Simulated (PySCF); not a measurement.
Gas-phase reaction: Zn + NH3 → ZnH2 + NH

Computed with PySCF (xtb for GFN2) and rigid-rotor harmonic-oscillator thermochemistry at 1 bar. † marks an energy on the PBE0/def2-TZVP geometry and frequencies; other levels use their own. MP2 and CCSD(T) freeze the core. 6-31G* has spherical d functions here. Open shells (unrestricted): NH (multiplicity 3); the rest are closed-shell singlets. GFN2 has no spin-polarisation term. B3LYP is the form with VWN-RPA correlation. Zn: all electrons, no relativistic terms. ZnH2: computed as isolated molecules; such fragments, hydroxides, amides, oligomers or adducts are transient or little studied in the gas. MP2 isn't extrapolated to the basis-set limit. CCSD(T) isn't extrapolated to the basis-set limit.

```csv
level,"ΔH°(298 K), kJ"
B3LYP/def2-TZVP†,___
BLYP/def2-TZVP†,428
CCSD(T)/def2-SVP†,382
GFN2-xTB,463
HF/6-31G*,227
HF/def2-TZVP†,260
MP2/def2-SVP†,387
PBE0/def2-TZVP,___
LDA/def2-TZVP†,___
ωB97M-V/def2-TZVP†,408
ωB97X-V/def2-TZVP†,___
```

Fill in the missing entries.


- B3LYP/def2-TZVP†, ΔH°(298 K), kJ: 418
- PBE0/def2-TZVP, ΔH°(298 K), kJ: 408
- LDA/def2-TZVP†, ΔH°(298 K), kJ: 479
- ωB97X-V/def2-TZVP†, ΔH°(298 K), kJ: 396
